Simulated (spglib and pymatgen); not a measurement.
Simulated powder pattern, Cu Kα1, λ = 1.54056 Å (kinematic, ideal powder, no thermal factors, no anomalous dispersion; the 14 strongest lines at most, above 1 %, up to 2θ = 90°):

```tsv
2θ (°)	I/Imax (%)
17.95	29
20.73	77
23.34	55
25.09	26
25.89	64
29.53	100
30.17	48
33.29	47
36.36	45
37.08	34
41.36	29
43.14	26
43.16	30
45.29	25
```

Q: To which candidate does the pattern belong?
A. Nb3SBr7, P3m1 (No. 156), a = b = 7.1800 Å, c = 6.5462 Å, α = β = 90.00°, γ = 120.00°
B. CsNdS2, R-3m, hexagonal axes (No. 166), a = b = 4.2321 Å, c = 24.3427 Å, α = β = 90.00°, γ = 120.00°
C. NdSBr, P2₁/c (No. 14), a = 7.0536 Å, b = 7.0921 Å, c = 6.9812 Å, α = γ = 90.00°, β = 99.91°
D. Nb(SBr)2, P-1 (No. 2), a = 6.6230 Å, b = 6.6285 Å, c = 7.5577 Å, α = 89.95°, β = 67.90°, γ = 60.46°

A: C, NdSBr, P2₁/c (No. 14), a = 7.0536 Å, b = 7.0921 Å, c = 6.9812 Å, α = γ = 90.00°, β = 99.91°

Other candidates: CsNdS2, DFT-relaxed, Materials Project mp-9081; Nb3SBr7, DFT-relaxed, Materials Project mp-29057; Nb(SBr)2, DFT-relaxed, Materials Project mp-1079487.

Coordinates from mp-27180 of the Materials Project (computed, not measured). Analysis: spglib and pymatgen, 0.01 Å.
